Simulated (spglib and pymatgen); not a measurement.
## LuZn$_{5}$: one structure

Consider the following.

```cif
data_Lu6Zn30
_chemical_formula_sum 'Lu6 Zn30'
_space_group_name_H-M_alt 'P 1'
_space_group_IT_number 1
_cell_length_a 8.71280
_cell_length_b 8.71280
_cell_length_c 8.85668
_cell_angle_alpha 90.000
_cell_angle_beta 90.000
_cell_angle_gamma 120.000
loop_
_space_group_symop_operation_xyz
  'x, y, z'
loop_
_atom_site_label
_atom_site_type_symbol
_atom_site_fract_x
_atom_site_fract_y
_atom_site_fract_z
_atom_site_occupancy
Lu1 Lu 0.80822 0.61645 0.75000 1
Lu2 Lu 0.19178 0.38355 0.25000 1
Lu3 Lu 0.19178 0.80822 0.25000 1
Lu4 Lu 0.80822 0.19178 0.75000 1
Lu5 Lu 0.38355 0.19178 0.75000 1
Lu6 Lu 0.61645 0.80822 0.25000 1
Zn1 Zn 0.00000 0.00000 0.00000 1
Zn2 Zn 0.00000 0.00000 0.50000 1
Zn3 Zn 0.66667 0.33333 0.98425 1
Zn4 Zn 0.33333 0.66667 0.01575 1
Zn5 Zn 0.33333 0.66667 0.48425 1
Zn6 Zn 0.66667 0.33333 0.51575 1
Zn7 Zn 0.50000 0.00000 0.00000 1
Zn8 Zn 0.50000 0.50000 0.50000 1
Zn9 Zn 0.00000 0.50000 0.00000 1
Zn10 Zn 0.50000 0.00000 0.50000 1
Zn11 Zn 0.50000 0.50000 0.00000 1
Zn12 Zn 0.00000 0.50000 0.50000 1
Zn13 Zn 0.43247 0.86495 0.75000 1
Zn14 Zn 0.56753 0.13505 0.25000 1
Zn15 Zn 0.56753 0.43247 0.25000 1
Zn16 Zn 0.43247 0.56753 0.75000 1
Zn17 Zn 0.13505 0.56753 0.75000 1
Zn18 Zn 0.86495 0.43247 0.25000 1
Zn19 Zn 0.15995 0.31991 0.90679 1
Zn20 Zn 0.84005 0.68009 0.09321 1
Zn21 Zn 0.84005 0.15995 0.40679 1
Zn22 Zn 0.15995 0.84005 0.59321 1
Zn23 Zn 0.68009 0.84005 0.90679 1
Zn24 Zn 0.31991 0.15995 0.09321 1
Zn25 Zn 0.84005 0.68009 0.40679 1
Zn26 Zn 0.15995 0.31991 0.59321 1
Zn27 Zn 0.15995 0.84005 0.90679 1
Zn28 Zn 0.84005 0.15995 0.09321 1
Zn29 Zn 0.31991 0.15995 0.40679 1
Zn30 Zn 0.68009 0.84005 0.59321 1
```

Determine the space group and list the independent atoms.

Hexagonal, point group 6/mmm, Pearson symbol hP36; the primitive cell holds 36 atoms. Sites, in one of the equivalent choices of origin:

Space group P6₃/mmc (No. 194); a = b = 8.713 Å, c = 8.857 Å, α = β = 90.00°, γ = 120.00°

```
atom  site  symmetry       x       y       z
----  ----  --------  ------  ------  ------
Lu      6h       mm2  0.1918  0.3836  0.2500
Zn      2a      -3m.  0.0000  0.0000  0.0000
Zn      4f       3m.  0.3333  0.6667  0.0158
Zn      6g     .2/m.  0.5000  0.5000  0.5000
Zn      6h       mm2  0.5675  0.1351  0.2500
Zn     12k       .m.  0.3199  0.1600  0.0932
```

Coordinates from mp-1199967 of the Materials Project (computed, not measured). Worked out with spglib and pymatgen to 0.01 Å.
